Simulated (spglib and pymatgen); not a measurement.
**DySBr structure problem**

Space group Pmmn, origin choice 1 (No. 59); a = 4.068 Å, b = 5.343 Å, c = 8.594 Å, α = β = γ = 90.00°

```json
[
 {"atom": "Dy", "site": "2a", "symmetry": "mm2", "x": "0.0000", "y": "0.0000", "z": "0.1338"},
 {"atom": "S", "site": "2b", "symmetry": "mm2", "x": "0.0000", "y": "0.5000", "z": "0.0796"},
 {"atom": "Br", "site": "2b", "symmetry": "mm2", "x": "0.5000", "y": "0.0000", "z": "0.3597"}
]
```

Task: List the strongest reflections for Ag Kα radiation (λ = 0.560885 Å).

Result: Simulated powder pattern, Ag Kα, λ = 0.560885 Å (kinematic, ideal powder, no thermal factors, no anomalous dispersion; the 30 strongest lines at most, above 1 %, up to 2θ = 30°):

```
2θ (°)  d (Å)  I/Imax (%)    hkl
------  -----  ----------  -----
3.74    8.594          54  (001)
7.09    4.538         100  (011)
8.75    3.677          12  (101)
10.62   3.029          47  (111)
10.89   2.954          95  (102)
12.05   2.672          39  (020)
12.62   2.551         6.5  (021)
12.76   2.525         8.9  (013)
15.00   2.148          18  (004)
15.02   2.145          49  (113)
15.85   2.034          19  (200)
16.27   1.981          66  (122)
17.38   1.856          22  (211)
18.51   1.744         9.2  (031)
19.29   1.674          17  (024)
19.74   1.636          15  (015)
19.96   1.618          19  (220)
20.15   1.603         9.0  (131)
21.89   1.477          12  (204)
22.82   1.418          15  (133)
23.96   1.351         7.1  (106)
24.46   1.324         8.1  (231)
25.05   1.293         9.3  (302)
25.06   1.293          16  (224)
25.41   1.275          14  (215)
26.64   1.217          15  (142)
26.90   1.206         9.9  (126)
27.15   1.195         8.6  (313)
27.88   1.164          13  (322)
28.28   1.148          12  (117)
```

The structure is the DFT-relaxed one (GGA, GGA+U or r2SCAN) of Materials Project entry mp-28928. Analysis: spglib and pymatgen, 0.01 Å.
